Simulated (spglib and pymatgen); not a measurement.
# EuBi2BrO4 structure problem

Input:

```
EuBi2BrO4
1.0
    3.96463     0.00000     0.00000
    0.00000     3.96463     0.00000
    0.00000     0.00000     9.41892
Eu Bi Br O
1 2 1 4
Direct
  0.00000   0.00000   0.00000
  0.50000   0.50000   0.72773
  0.50000   0.50000   0.27227
  0.00000   0.00000   0.50000
  0.50000   0.00000   0.15530
  0.50000   0.00000   0.84470
  0.00000   0.50000   0.15530
  0.00000   0.50000   0.84470
```

Question: Reduce this cell to its standard setting and name the space group.

Answer: Tetragonal, point group 4/mmm, Pearson symbol tP8; the primitive cell holds 8 atoms. Sites, in one of the equivalent choices of origin:

Space group P4/mmm (No. 123); a = 3.965 Å, b = 3.965 Å, c = 9.419 Å, α = 90.00°, β = 90.00°, γ = 90.00°

```csv
atom,site,symmetry,x,y,z
Eu,1a,4/mmm,0.0000,0.0000,0.0000
Bi,2h,4mm,0.5000,0.5000,0.2723
Br,1b,4/mmm,0.0000,0.0000,0.5000
O,4i,2mm.,0.0000,0.5000,0.1553
```

Structure: Materials Project mp-669431, relaxed with DFT. Analysis: spglib and pymatgen, 0.01 Å.
